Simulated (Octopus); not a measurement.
An Octopus 16.4 ground-state input and what it produces.

```
CalculationMode = gs
UnitsOutput = eV_Angstrom
PseudopotentialSet = hgh_lda
XCFunctional = lda_x + lda_c_pw
Radius = 4.5*angstrom
Spacing = 0.17*angstrom
ExcessCharge = 1
SpinComponents = spin_polarized
ExtraStates = 1
MaximumIter = 60
%Species
 "C" | species_pseudo | set | standard
 "N" | species_pseudo | set | standard
 "H" | species_pseudo | set | standard
%
%Coordinates
 "C" | 1.2817*angstrom | 0.3180*angstrom | -0.3388*angstrom
 "N" | -0.0536*angstrom | 0.0357*angstrom | -0.7516*angstrom
 "C" | -0.9660*angstrom | 1.0513*angstrom | -0.3388*angstrom
 "C" | -0.4771*angstrom | -1.2618*angstrom | -0.3388*angstrom
 "H" | 1.3928*angstrom | 0.3397*angstrom | 0.7739*angstrom
 "H" | 1.6032*angstrom | 1.2957*angstrom | -0.7260*angstrom
 "H" | 1.9715*angstrom | -0.4452*angstrom | -0.7266*angstrom
 "H" | -1.0401*angstrom | 1.1369*angstrom | 0.7738*angstrom
 "H" | -1.9733*angstrom | 0.8411*angstrom | -0.7260*angstrom
 "H" | -0.6498*angstrom | 2.0304*angstrom | -0.7266*angstrom
 "H" | -0.5140*angstrom | -1.3687*angstrom | 0.7739*angstrom
 "H" | -1.4831*angstrom | -1.4775*angstrom | -0.7265*angstrom
 "H" | 0.2087*angstrom | -2.0290*angstrom | -0.7261*angstrom
%
%Occupations
 1 | 1 | 1 | 1 | 1 | 1 | 1 | 1 | 1 | 1 | 1 | 1 | 1 | 0
 1 | 1 | 1 | 1 | 1 | 1 | 1 | 1 | 1 | 1 | 1 | 1 | 0 | 0
%
```

Standard output (machine lines, clocks, some sections and iterations left out):

```
Running octopus

Version                : 16.4
Configuration options  :  openmp mpi libxc_fxc libxc_kxc
Optional libraries     : libvdwxc metis scalapack

************************** Calculation Mode **************************
Input: [CalculationMode = gs]
**********************************************************************

Input: [SpinComponents = polarized]

******************************* Space ********************************
Octopus will run in 3 dimension(s).
Octopus will treat the system as periodic in 0 dimension(s).
**********************************************************************

Input: [AllElectronType = no]
Input: [PseudopotentialSet = hgh_lda]
Reading Coordinates from Coordinates block

****************************** Species *******************************
  Species 'C'
    type             : pseudopotential
    file             : 'C.psf'
    file format      : PSF
    valence charge   : 4.0
    atomic number    :   6
    form on file     : semilocal
    orbital origin   : calculated
    lmax             : 1
    llocal           : 0
    projectors per l : 1
    total projectors : 1
    application form : kleinman-bylander
    orbitals         : 16
    bound orbitals   :  4

  Species 'N'
    type             : pseudopotential
    file             : 'N.psf'
    file format      : PSF
    valence charge   : 5.0
    atomic number    :   7
    form on file     : semilocal
    orbital origin   : calculated
    lmax             : 1
    llocal           : 0
    projectors per l : 1
    total projectors : 1
    application form : kleinman-bylander
    orbitals         : 16
    bound orbitals   : 16

  Species 'H'
    type             : pseudopotential
    file             : 'H.psf'
    file format      : PSF
    valence charge   : 1.0
    atomic number    :   1
    form on file     : semilocal
    orbital origin   : calculated
    lmax             : 0
    llocal           : 0
    projectors per l : 1
    total projectors : 0
    application form : local
    orbitals         : 16
    bound orbitals   :  1

**********************************************************************

Input: [CurvMethod = curv_affine]
Input: [DerivativesStencil = stencil_star]
Input: [SymmetrizeDensity = no]

******************************* States *******************************
Total electronic charge  =       25.000
Number of states         =       14
States block-size        =        4
**********************************************************************

******************************** Grid ********************************
Simulation Box:
  Type = minimum
  Radius  [A] =   4.500
Main mesh:
  Spacing [A] = ( 0.170, 0.170, 0.170)    volume/point [A^3] =      0.00491
  # inner mesh =     195627
  # total mesh =     258801
  Grid Cutoff [eV] =  1301.142306    Grid Cutoff [Ry] =    95.632204
**********************************************************************

Input: [StatesPack = yes]
Input: [StatesOrthogonalization = cholesky_serial]

**************************** Theory Level ****************************
Input: [TheoryLevel = kohn_sham]

Exchange-correlation:
  Exchange
    Slater exchange (LDA)
    [1] P. A. M. Dirac.,  Math. Proc. Cambridge Philos. Soc. 26, 376 (1930)
    [2] F. Bloch.,  Z. Phys. 57, 545 (1929)
  Correlation
    Perdew & Wang (LDA)
    [1] J. P. Perdew and Y. Wang.,  Phys. Rev. B 45, 13244 (1992)

**********************************************************************

****************************** Hartree *******************************
Input: [DressedOrbitals = no]
The chosen Poisson solver is 'interpolating scaling functions'
**********************************************************************

Input: [FilterPotentials = filter_TS]
Info: Pseudopotential for C
  Radii for localized parts:
    local part     =  1.1 A
    non-local part =  1.0 A
    orbitals       =  5.4 A

Info: Pseudopotential for N
  Radii for localized parts:
    local part     =  1.1 A
    non-local part =  1.0 A
    orbitals       = 28.6 A

Info: Pseudopotential for H
  Radii for localized parts:
    local part     =  1.1 A
    non-local part =  0.0 A
    orbitals       =  6.6 A

Input: [RelativisticCorrection = non_relativistic]
Input: [DFTULevel = dft_u_none]
Input: [MagneticConstrain = 0]

Info: Generating external potential
Input: [InteractionTiming = timing_exact]
Info: Could not find 'restart/gs' directory for restart.
Info: No restart information will be read.

**************************** Eigensolver *****************************
Input: [Eigensolver = cg]
Input: [Preconditioner = pre_filter]
Input: [PreconditionerFilterFactor = 0.5000]
Input: [SubspaceDiagonalization = standard]
**********************************************************************

Input: [MixField = potential] (what to mix during SCF cycles)
Input: [MixingScheme = broyden]
Info: Mixing uses    4 steps and restarts after   20 steps.
Input: [LCAOStart = lcao_states]
Input: [LCAOScaleFactor = 1.000]
Input: [LCAOMaximumOrbitalRadius = 10.58 A]
Info: Double-precision storage for    24 extra orbitals will be allocated.
Input: [GuessMagnetDensity = ferromagnetic]
Info: Unnormalized total charge =     25.849761
Info: Renormalized total charge =     25.000000
Total Magnetic Moment:
 mz =  17.265237
Local Magnetic Moments (sphere radius [A] =   0.550):
 Ion                    mz
   1         C       0.579916
   2         N       1.131222
   3         C       0.584194
   4         C       0.579945
   5         H       0.385784
   6         H       0.405917
   7         H       0.409455
   8         H       0.394763
   9         H       0.393404
  10         H       0.399345
  11         H       0.390831
  12         H       0.395834
  13         H       0.400603
Info: Setting up Hamiltonian.
Info: Performing initial LCAO calculation with     25 orbitals.
Info: Getting Hamiltonian matrix elements.

Eigenvalues [eV]
 #st  Spin   Eigenvalue      Occupation
   1   up   -39.818149       1.000000
   1   dn   -34.859545       1.000000
   2   up   -32.220176       1.000000
   2   dn   -27.462067       1.000000
   3   up   -32.218496       1.000000
   3   dn   -27.460577       1.000000
   4   up   -27.476971       1.000000
   4   dn   -22.503017       1.000000
   5   up   -25.675314       1.000000
   5   dn   -20.467379       1.000000
   6   up   -25.673791       1.000000
   6   dn   -20.466208       1.000000
   7   up   -25.395739       1.000000
   7   dn   -20.423236       1.000000
   8   up   -22.515861       1.000000
   8   dn   -17.483587       1.000000
   9   up   -22.514205       1.000000
   9   dn   -17.481949       1.000000
  10   up   -21.914852       1.000000
  10   dn   -16.802955       1.000000
  11   up   -21.914279       1.000000
  11   dn   -16.793358       1.000000
  12   up   -21.861806       1.000000
  12   dn   -16.792400       1.000000
  13   up   -19.756705       1.000000
  13   dn   -14.223804       0.000000
  14   up    -9.954951       0.000000
  14   dn    -5.951054       0.000000
Info: Ground-state restart information will be written to 'restart/gs'.
Info: SCF using real wavefunctions.
Info: Starting SCF iteration.

*********************** SCF CYCLE ITER #    1 ************************
 etot  = -1.14561909E+03 abs_ev   =  2.72E+01 rel_ev   =  4.35E-02
 ediff =        4.21E+01 abs_dens =  1.64E+01 rel_dens =  6.56E-01
Matrix vector products: 159
Converged eigenvectors: 0

#  State  Spin  Eigenvalue [eV]  Occupation    Error
      1    up      -40.400473    1.000000   ( 6.6E-02)
      1    dn      -35.539424    1.000000   ( 7.3E-02)
      2    up      -32.972729    1.000000   ( 9.2E-02)
      3    up      -32.970942    1.000000   ( 9.1E-02)
      4    up      -28.670774    1.000000   ( 1.2E-01)
      2    dn      -28.322953    1.000000   ( 8.0E-02)
      3    dn      -28.298931    1.000000   ( 9.8E-02)
      5    up      -26.795501    1.000000   ( 1.1E-01)

  [output of 8 eigenvalues skipped: maximum error = 1.3E-01]

      5    dn      -21.929251    1.000000   ( 1.1E-01)
      6    dn      -21.928387    1.000000   ( 1.1E-01)
      7    dn      -21.846622    1.000000   ( 1.1E-01)
     13    up      -20.500001    1.000000   ( 7.9E-02)
      8    dn      -18.914954    1.000000   ( 1.1E-01)
      9    dn      -18.913064    1.000000   ( 1.1E-01)
     10    dn      -18.168023    1.000000   ( 1.2E-01)
     11    dn      -18.167211    1.000000   ( 1.2E-01)
     12    dn      -17.831241    1.000000   ( 1.0E-01)
     13    dn      -15.382645    0.000000   ( 9.0E-02)
     14    up      -10.898045    0.000000   ( 1.2E-01)
     14    dn       -6.908966    0.000000   ( 1.0E-01)

Total Magnetic Moment:
 mz =   1.000000
Local Magnetic Moments (sphere radius [A] =   0.550):
 Ion                    mz
   1         C       0.027743
   2         N       0.357504
   3         C       0.027462
   4         C       0.026535
   5         H       0.062295
   6         H       0.033109
   7         H       0.033944
   8         H       0.063430
   9         H       0.032811
  10         H       0.032802
  11         H       0.063056
  12         H       0.032820
  13         H       0.032882

**********************************************************************

*********************** SCF CYCLE ITER #    2 ************************
 etot  = -1.00172728E+03 abs_ev   =  8.54E+01 rel_ev   =  1.58E-01
 ediff =        5.29E+00 abs_dens =  1.96E+00 rel_dens =  7.84E-02
Matrix vector products: 287
Converged eigenvectors: 0

#  State  Spin  Eigenvalue [eV]  Occupation    Error
      1    dn      -34.268928    1.000000   ( 1.4E-02)
      1    up      -32.722895    1.000000   ( 2.4E-02)
      2    dn      -27.798090    1.000000   ( 1.8E-02)
      3    dn      -27.797248    1.000000   ( 2.1E-02)
      2    up      -25.879817    1.000000   ( 2.4E-02)
      3    up      -25.878654    1.000000   ( 2.5E-02)
      4    dn      -24.261529    1.000000   ( 3.5E-02)
      4    up      -22.475920    1.000000   ( 2.3E-02)

  [output of 7 eigenvalues skipped: maximum error = 2.5E-02]

[...]
  10         H       0.012806
  11         H       0.043029
  12         H       0.012716
  13         H       0.012674

**********************************************************************

[...]

*********************** SCF CYCLE ITER #   18 ************************
 etot  = -8.71244641E+02 abs_ev   =  5.97E-04 rel_ev   =  1.26E-06
 ediff =        4.16E-05 abs_dens =  1.27E-05 rel_dens =  5.07E-07
Matrix vector products: 585
Converged eigenvectors: 0

#  State  Spin  Eigenvalue [eV]  Occupation    Error
      1    up      -31.030503    1.000000   ( 6.3E-07)
      1    dn      -30.440314    1.000000   ( 1.1E-06)
      2    up      -24.084429    1.000000   ( 7.5E-07)
      3    up      -24.083262    1.000000   ( 3.8E-07)
      2    dn      -23.891136    1.000000   ( 1.1E-06)
      3    dn      -23.890142    1.000000   ( 1.9E-07)
      4    up      -20.825912    1.000000   ( 9.0E-07)
      4    dn      -20.495807    1.000000   ( 9.3E-07)

  [output of 8 eigenvalues skipped: maximum error = 1.2E-06]

      8    dn      -15.630717    1.000000   ( 1.7E-06)
      9    dn      -15.629189    1.000000   ( 1.5E-06)
     10    up      -15.094151    1.000000   ( 3.0E-07)
     11    up      -15.092887    1.000000   ( 1.0E-06)
     10    dn      -14.957163    1.000000   ( 1.0E-06)
     11    dn      -14.956020    1.000000   ( 1.3E-06)
     12    up      -14.692861    1.000000   ( 8.6E-07)
     12    dn      -14.645776    1.000000   ( 1.9E-06)
     13    up      -13.101427    1.000000   ( 5.5E-07)
     13    dn      -11.736135    0.000000   ( 1.8E-06)
     14    up       -5.135613    0.000000   ( 1.0E-06)
     14    dn       -5.026453    0.000000   ( 4.5E-07)

Total Magnetic Moment:
 mz =   1.000000
Local Magnetic Moments (sphere radius [A] =   0.550):
 Ion                    mz
   1         C       0.004620
   2         N       0.305373
   3         C       0.004609
   4         C       0.004345
   5         H       0.040537
   6         H       0.007127
   7         H       0.007302
   8         H       0.041155
   9         H       0.006813
  10         H       0.007031
  11         H       0.041147
  12         H       0.006995
  13         H       0.006926

**********************************************************************

*********************** SCF CYCLE ITER #   19 ************************
 etot  = -8.71243672E+02 abs_ev   =  5.01E-04 rel_ev   =  1.06E-06
 ediff =        3.56E-05 abs_dens =  1.19E-05 rel_dens =  4.76E-07
Matrix vector products: 274
Converged eigenvectors: 0

#  State  Spin  Eigenvalue [eV]  Occupation    Error
      1    up      -31.030483    1.000000   ( 5.2E-07)
      1    dn      -30.440282    1.000000   ( 7.8E-07)
      2    up      -24.084411    1.000000   ( 5.6E-07)
      3    up      -24.083244    1.000000   ( 3.1E-07)
      2    dn      -23.891108    1.000000   ( 8.5E-07)
      3    dn      -23.890114    1.000000   ( 2.1E-07)
      4    up      -20.825900    1.000000   ( 7.6E-07)
      4    dn      -20.495785    1.000000   ( 8.2E-07)

  [output of 8 eigenvalues skipped: maximum error = 1.0E-06]

      8    dn      -15.630693    1.000000   ( 1.4E-06)
      9    dn      -15.629165    1.000000   ( 1.3E-06)
     10    up      -15.094137    1.000000   ( 2.7E-07)
     11    up      -15.092873    1.000000   ( 8.0E-07)
     10    dn      -14.957139    1.000000   ( 8.3E-07)
     11    dn      -14.955996    1.000000   ( 1.0E-06)
     12    up      -14.692847    1.000000   ( 7.4E-07)
     12    dn      -14.645751    1.000000   ( 1.6E-06)
     13    up      -13.101413    1.000000   ( 4.8E-07)
     13    dn      -11.736110    0.000000   ( 1.4E-06)
     14    up       -5.135603    0.000000   ( 6.3E-07)
     14    dn       -5.026442    0.000000   ( 5.8E-07)

Total Magnetic Moment:
 mz =   1.000000
Local Magnetic Moments (sphere radius [A] =   0.550):
 Ion                    mz
   1         C       0.004620
   2         N       0.305373
   3         C       0.004609
   4         C       0.004345
   5         H       0.040537
   6         H       0.007127
   7         H       0.007302
   8         H       0.041155
   9         H       0.006813
  10         H       0.007031
  11         H       0.041147
  12         H       0.006995
  13         H       0.006926

**********************************************************************

Info: SCF converged in   19 iterations

Info: Number of matrix-vector products:       6084

Octopus emitted 5 warnings.

** Warning:
**   The XCFunctional that you selected does not match the one used to generate the pseudopotentials.

** Warning:
**   The radius of the atomic orbitals given by your pseudopotential seems unusually large; check that your pseudopotential is correct.

** Warning:
**   Unable to read wavefunctions. Starting from scratch!

** Warning:
**   Info: 12 of 37 orbitals cannot be used for the LCAO calculation, their radii exceeds LCAOMaximumOrbitalRadius ( 10.6 A).

** Warning:
**   Some of the states are not fully converged!
```

The forces sum to 0.16 eV/Å instead of zero, an egg-box error of this spacing. The run has one electron removed at the geometry of the parent.
